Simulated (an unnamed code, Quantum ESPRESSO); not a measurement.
# Ta2NO2 MXene, 1 layer in an electric field, part 2 of 6

How does Ta2NO2 MXene, 1 layer respond to a gate-like field without added charge?

Quantum ESPRESSO 7.5; plane-wave DFT, RPBE, GBRV ultrasoft pseudopotentials made under PBE; geometry and cross-check by the unnamed code with PAW datasets.

So far: The structure; Geometry from the unnamed code.

### Step 3. Self-consistent run: no field

The zero-field run is the reference. tefield and dipfield are on already, so that all runs share k-points and boundary.

Level of this step: plane-wave DFT, RPBE, GBRV ultrasoft pseudopotentials made under PBE (Quantum ESPRESSO 7.5). input_dft overrides the functional of the files.

The input, f0.in:

```
&control
  prefix = 'f0'
  outdir = './out'
  pseudo_dir = './pseudo'
  calculation = 'scf'
  tprnfor = .true.
  tefield = .true.
  dipfield = .true.
/
&system
  ibrav = 0
  nat = 5
  ntyp = 3
  ecutwfc = 40
  ecutrho = 200
  input_dft = 'rpbe'
  occupations = 'smearing'
  smearing = 'fd'
  degauss = 0.004
  edir = 3
  emaxpos = 0.97
  eopreg = 0.04
  eamp = 0.0
/
&electrons
  conv_thr = 1e-09
  mixing_beta = 0.4
  electron_maxstep = 120
  mixing_mode = 'plain'
/
ATOMIC_SPECIES
  O   15.9990  o_pbe_v1.2.uspp.F.UPF
  Ta  180.9479  ta_pbe_v1.uspp.F.UPF
  N   14.0070  n_pbe_v1.2.uspp.F.UPF
CELL_PARAMETERS angstrom
  3.13608604538426 -0.00000000000000 -0.00000000000000
  -1.56804302269213 2.71593018375665 -0.00000000000000
  -0.00000000000000 -0.00000000000000 21.92168877410000
ATOMIC_POSITIONS crystal
  O   0.333333333333 0.666666666667 0.396313481569
  Ta  0.666666666667 0.333333333333 0.445657718665
  N   0.000000000000 -0.000000000000 0.500000000648
  Ta  0.333333333333 0.666666666667 0.554342281871
  O   0.666666666667 0.333333333333 0.603686517246
K_POINTS automatic
  12 12 1 0 0 0
```

Run with:

```
$ OMP_NUM_THREADS=1 mpirun -n 4 pw.x -nk 4 -in f0.in > f0.out
```

The log of the run:

```text
Program PWSCF v.7.5 starts
[citation notice left out]

     Parallel version (MPI & OpenMP), running on       4 processor cores
     Number of MPI processes:                 4
     Threads/MPI process:                     1

     MPI processes distributed on     1 nodes
[...]
Current dimensions of program PWSCF are:
     Max number of different atomic species (ntypx) = 10
     Max number of k-points (npk) =  40000
     Max angular momentum in pseudopotentials (lmaxx) =  4
     Presently no symmetry can be used with electric field

     IMPORTANT: XC functional enforced from input :
     Exchange-correlation= RPBE
                           (   1   4  44   4   0   0   0)
     Any further DFT definition will be discarded
     Please, verify this is what you really want

     K-points division:     npool     =       4
     Subspace diagonalization in iterative solution of the eigenvalue problem:
     a serial algorithm will be used

     G-vector sticks info
     --------------------
     sticks:   dense  smooth     PW     G-vecs:    dense   smooth      PW
     Sum         499     379    127                60205    42917    8455

     Using Slab Decomposition

     bravais-lattice index     =            0
     lattice parameter (alat)  =       5.9263  a.u.
     unit-cell volume          =    1260.0193 (a.u.)^3
     number of atoms/cell      =            5
     number of atomic types    =            3
     number of electrons       =        43.00
     number of Kohn-Sham states=           26
     kinetic-energy cutoff     =      40.0000  Ry
     charge density cutoff     =     200.0000  Ry
     scf convergence threshold =      1.0E-09
     mixing beta               =       0.4000
     number of iterations used =            8  plain     mixing
     Exchange-correlation= RPBE
                           (   1   4  44   4   0   0   0)

     celldm(1)=   5.926344  celldm(2)=   0.000000  celldm(3)=   0.000000
     celldm(4)=   0.000000  celldm(5)=   0.000000  celldm(6)=   0.000000

     crystal axes: (cart. coord. in units of alat)
               a(1) = (   1.000000  -0.000000  -0.000000 )
               a(2) = (  -0.500000   0.866025  -0.000000 )
               a(3) = (  -0.000000  -0.000000   6.990143 )

     reciprocal axes: (cart. coord. in units 2 pi/alat)
               b(1) = (  1.000000  0.577350  0.000000 )
               b(2) = (  0.000000  1.154701  0.000000 )
               b(3) = (  0.000000  0.000000  0.143059 )

     PseudoPot. # 1 for O  read from file:
     ./pseudo/o_pbe_v1.2.uspp.F.UPF
     Pseudo is Ultrasoft + core correction, Zval =  6.0
     Generated by new atomic code, or converted to UPF format
     Using radial grid of  737 points,  5 beta functions with:
                l(1) =   0
                l(2) =   0
                l(3) =   1
                l(4) =   1
                l(5) =   2
     Q(r) pseudized with  8 coefficients,  rinner =    0.900   0.900   0.900
                                                       0.900   0.900

     PseudoPot. # 2 for Ta read from file:
     ./pseudo/ta_pbe_v1.uspp.F.UPF
     Pseudo is Ultrasoft + core correction, Zval = 13.0
     Generated by new atomic code, or converted to UPF format
     Using radial grid of  921 points,  7 beta functions with:
                l(1) =   0
                l(2) =   0
                l(3) =   1
                l(4) =   1
                l(5) =   2
                l(6) =   2
                l(7) =   3
     Q(r) pseudized with  6 coefficients,  rinner =    1.300   1.300   1.300
                                                       1.300   1.300   1.300
                                                       1.300

     PseudoPot. # 3 for N  read from file:
     ./pseudo/n_pbe_v1.2.uspp.F.UPF
     Pseudo is Ultrasoft + core correction, Zval =  5.0
     Generated by new atomic code, or converted to UPF format
     Using radial grid of  729 points,  4 beta functions with:
                l(1) =   0
                l(2) =   0
                l(3) =   1
                l(4) =   1
     Q(r) pseudized with  8 coefficients,  rinner =    0.900   0.900   0.900

     atomic species   valence    mass     pseudopotential
     O                 6.00    15.99900     O ( 1.00)
     Ta               13.00   180.94790     Ta( 1.00)
     N                 5.00    14.00700     N ( 1.00)

     No symmetry found

   Cartesian axes

     site n.     atom                  positions (alat units)
         1        O      tau(   1) = (  -0.0000000   0.5773503   2.7702878  )
         2        Ta     tau(   2) = (   0.5000000   0.2886751   3.1152110  )
         3        N      tau(   3) = (   0.0000000  -0.0000000   3.4950713  )
         4        Ta     tau(   4) = (  -0.0000000   0.5773503   3.8749316  )
         5        O      tau(   5) = (   0.5000000   0.2886751   4.2198549  )

     number of k points=    74  Fermi-Dirac smearing, width (Ry)=  0.0040
                       cart. coord. in units 2pi/alat
        k(    1) = (   0.0000000   0.0000000   0.0000000), wk =   0.0138889
        k(    2) = (   0.0000000   0.0962250   0.0000000), wk =   0.0277778
        k(    3) = (   0.0000000   0.1924501   0.0000000), wk =   0.0277778
        k(    4) = (   0.0000000   0.2886751   0.0000000), wk =   0.0277778
        k(    5) = (   0.0000000   0.3849002   0.0000000), wk =   0.0277778
        k(    6) = (   0.0000000   0.4811252   0.0000000), wk =   0.0277778
        k(    7) = (   0.0000000  -0.5773503   0.0000000), wk =   0.0138889
        k(    8) = (   0.0833333   0.0481125   0.0000000), wk =   0.0277778
        k(    9) = (   0.0833333   0.1443376   0.0000000), wk =   0.0277778
        k(   10) = (   0.0833333   0.2405626   0.0000000), wk =   0.0277778
[...]
k(   74) = (  -0.5000000  -0.8660254   0.0000000), wk =   0.0138889

     Dense  grid:    60205 G-vectors     FFT dimensions: (  27,  27, 192)

     Smooth grid:    42917 G-vectors     FFT dimensions: (  24,  24, 180)

     Initial potential from superposition of free atoms

     starting charge      42.9978, renormalised to      43.0000

     negative rho (up, down):  1.851E-01 0.000E+00

     Adding external electric field

     Computed dipole along edir(3) :
        Dipole               -0.0000 Ry au,         -0.0000 Debye
        Dipole field         -0.0000 Ry au,

        Potential amp.        0.0000 Ry
        Total length         39.7689 bohr

[...]
total energy              =    -369.04360454 Ry
     estimated scf accuracy    <       0.05435670 Ry

     iteration #  4     ecut=    40.00 Ry     beta= 0.40
[...]
negative rho (up, down):  1.946E-01 0.000E+00

[...]
Dipole                0.0778 Ry au,          0.1976 Debye
[...]
total energy              =    -369.04860547 Ry
     estimated scf accuracy    <       0.00848457 Ry

     iteration #  5     ecut=    40.00 Ry     beta= 0.40
[...]
negative rho (up, down):  1.954E-01 0.000E+00

[...]
Dipole               -0.0038 Ry au,         -0.0097 Debye
[...]
total energy              =    -369.04477421 Ry
     estimated scf accuracy    <       0.13444606 Ry

     iteration #  6     ecut=    40.00 Ry     beta= 0.40
[...]
negative rho (up, down):  1.959E-01 0.000E+00

[...]
Dipole               -0.0044 Ry au,         -0.0111 Debye
[...]
total energy              =    -369.04860495 Ry
     estimated scf accuracy    <       0.00521496 Ry

     iteration #  7     ecut=    40.00 Ry     beta= 0.40
[...]
negative rho (up, down):  1.960E-01 0.000E+00

[...]
Dipole               -0.0011 Ry au,         -0.0027 Debye
[...]
total energy              =    -369.05032709 Ry
     estimated scf accuracy    <       0.00376232 Ry

     iteration #  8     ecut=    40.00 Ry     beta= 0.40
[...]
negative rho (up, down):  1.961E-01 0.000E+00

[...]
Dipole                0.0002 Ry au,          0.0004 Debye
[...]
total energy              =    -369.05041041 Ry
     estimated scf accuracy    <       0.00048619 Ry

     iteration #  9     ecut=    40.00 Ry     beta= 0.40
[...]
negative rho (up, down):  1.962E-01 0.000E+00

[...]
Dipole                0.0004 Ry au,          0.0011 Debye
[...]
total energy              =    -369.05055151 Ry
     estimated scf accuracy    <       0.00008103 Ry

     iteration # 10     ecut=    40.00 Ry     beta= 0.40
[...]
negative rho (up, down):  1.962E-01 0.000E+00

[...]
Dipole                0.0001 Ry au,          0.0002 Debye
[...]
total energy              =    -369.05055792 Ry
     estimated scf accuracy    <       0.00000882 Ry

     iteration # 11     ecut=    40.00 Ry     beta= 0.40
[...]
negative rho (up, down):  1.962E-01 0.000E+00

[...]
Dipole               -0.0001 Ry au,         -0.0001 Debye
[...]
total energy              =    -369.05055958 Ry
     estimated scf accuracy    <       0.00000017 Ry

     iteration # 12     ecut=    40.00 Ry     beta= 0.40
[...]
negative rho (up, down):  1.962E-01 0.000E+00

[...]
Dipole                0.0000 Ry au,          0.0000 Debye
[...]
total energy              =    -369.05055966 Ry
     estimated scf accuracy    <       0.00000004 Ry

     iteration # 13     ecut=    40.00 Ry     beta= 0.40
[...]
negative rho (up, down):  1.962E-01 0.000E+00

[...]
Dipole               -0.0000 Ry au,         -0.0000 Debye
[...]
End of self-consistent calculation

          k = 0.0000 0.0000 0.0000 (  5285 PWs)   bands (ev):

   -68.2970 -68.2513 -35.1122 -34.5780 -34.5780 -34.5547 -34.5076 -34.5076
   -18.7736 -18.3417 -15.5870  -7.4541  -6.2354  -6.2354  -4.3097  -4.3097
    -4.2872  -2.5388  -2.4002  -2.4002   0.2317   0.2317   1.0818   2.8809
     2.8809   3.4203

          k = 0.0000 0.0962 0.0000 (  5325 PWs)   bands (ev):

   -68.2941 -68.2497 -35.0989 -34.6488 -34.5917 -34.5502 -34.5266 -34.5123
   -18.6843 -18.3078 -15.6377  -7.3701  -6.2405  -6.1607  -4.5215  -4.2666
    -4.1346  -2.9103  -2.6225  -2.3587   0.2456   0.5196   1.1235   2.9663
     2.9871   3.4737

          k = 0.0000 0.1925 0.0000 (  5326 PWs)   bands (ev):

   -68.2859 -68.2456 -35.0649 -34.7803 -34.6550 -34.6268 -34.5269 -34.5144
   -18.4602 -18.2233 -15.7410  -7.1538  -6.2586  -5.9753  -4.8341  -4.1737
    -3.9107  -3.7165  -3.0125  -2.2764  -0.0486   1.1154   1.4854   3.1498
     3.2782   3.6465

          k = 0.0000 0.2887 0.0000 (  5360 PWs)   bands (ev):

   -68.2743 -68.2402 -35.0467 -34.9348 -34.7693 -34.6718 -34.5494 -34.5157
   -18.2169 -18.1322 -15.7769  -6.9516  -6.3793  -5.7936  -5.0126  -4.4726
    -4.1014  -3.3816  -3.2339  -2.6179  -0.3753   1.7661   1.9787   3.1086
     3.8003   4.0109

          k = 0.0000 0.3849 0.0000 (  5362 PWs)   bands (ev):

   -68.2620 -68.2356 -35.1388 -35.0407 -34.7996 -34.7145 -34.5734 -34.5287
   -18.0892 -18.0538 -15.6564  -7.2422  -6.3348  -5.7351  -5.0458  -4.3581
    -4.0328  -3.5387  -3.2287  -2.7799  -0.6179   2.4514   2.4801   2.9330
     4.2510   4.2627

          k = 0.0000 0.4811 0.0000 (  5388 PWs)   bands (ev):

   -68.2520 -68.2332 -35.2468 -35.1208 -34.7617 -34.7449 -34.5917 -34.5499
   -18.0982 -17.9790 -15.4573  -7.7621  -5.9841  -5.7740  -5.0864  -4.1650
    -3.9546  -3.8279  -3.1338  -2.7307  -0.7429   2.7289   2.9950   3.0754
     4.2885   4.4680

[...]
the Fermi energy is     1.4924 ev

!    total energy              =    -369.05055966 Ry
     estimated scf accuracy    <          9.5E-10 Ry
     smearing contrib. (-TS)   =      -0.00130226 Ry
     internal energy E=F+TS    =    -369.04925740 Ry

     The total energy is F=E-TS. E is the sum of the following terms:
     one-electron contribution =   -3003.92559496 Ry
     hartree contribution      =    1503.06869503 Ry
     xc contribution           =    -104.88134046 Ry
     ewald contribution        =    1236.68898299 Ry
     electric field correction =       0.00000000 Ry

     convergence has been achieved in  13 iterations

     negative rho (up, down):  1.962E-01 0.000E+00

     Forces acting on atoms (cartesian axes, Ry/au):

     atom    1 type  1   force =    -0.00000004   -0.00000003   -0.00925200
     atom    2 type  2   force =     0.00000001   -0.00000016    0.00088919
     atom    3 type  3   force =    -0.00000001    0.00000011   -0.00000181
     atom    4 type  2   force =    -0.00000004    0.00000011   -0.00088949
     atom    5 type  1   force =     0.00000009   -0.00000003    0.00925411

     Total force =     0.013146     Total SCF correction =     0.000132

[...]
=------------------------------------------------------------------------------=
   JOB DONE.
=------------------------------------------------------------------------------=
[...]
```

Numbers from this step:

| Property | Result |
| --- | --- |
| free energy | -5021.1887 eV |
| energy at zero smearing | -5021.1798 eV |
| Fermi energy | 1.492 eV |
| dipole along the normal | 0 e·Å |

The run needed 13 iterations to bring the estimated error under 1e-09 Ry; the largest force on any atom, held or free, is 0.24 eV/Å.

### Step 4. Potential by pp.x

The vacuum level is read from the electrostatic potential (plot_num = 11), averaged over planes.

The input, f0.pot.in:

```
&inputpp
  prefix = 'f0'
  outdir = './out'
  filplot = 'f0.pot.dat'
  plot_num = 11
/
```

Run with:

```
$ OMP_NUM_THREADS=1 mpirun -n 4 pp.x -in f0.pot.in > f0.pot.out
```

Numbers from this step:

- work function of the upper face: 5.079 eV
- slope of the potential above: 2.08e-5 eV/Å
- upper vacuum line continued to the top atoms, over the Fermi level: 5.079 eV
- work function of the lower face: 5.079 eV
- slope of the potential below: -2.12e-5 eV/Å
- lower vacuum line continued to the bottom atoms, over the Fermi level: 5.079 eV

The vacuum is flat to 0.1 meV/Å, so its level is well defined. Inside the slab the curve depends on the local part of the pseudopotentials; only the vacuum level has a meaning of its own.

(Part 2 of 6 ends here.)

[Logs are printed without paths, hosts, clocks, repeated set-up lines and the standing remarks that a program may print on its own settings, such as how far it seeks lower states.]

[Hosts, paths, dates, database ids (printed as entryN), source tags and the programs' standing remarks are cut or masked in the printed files.]

[Maps of the electrostatic potential energy from the unnamed code leave out the sawtooth potential of an applied field or a dipole correction, so their vacuum need not be flat; planar profiles and work functions include it.]
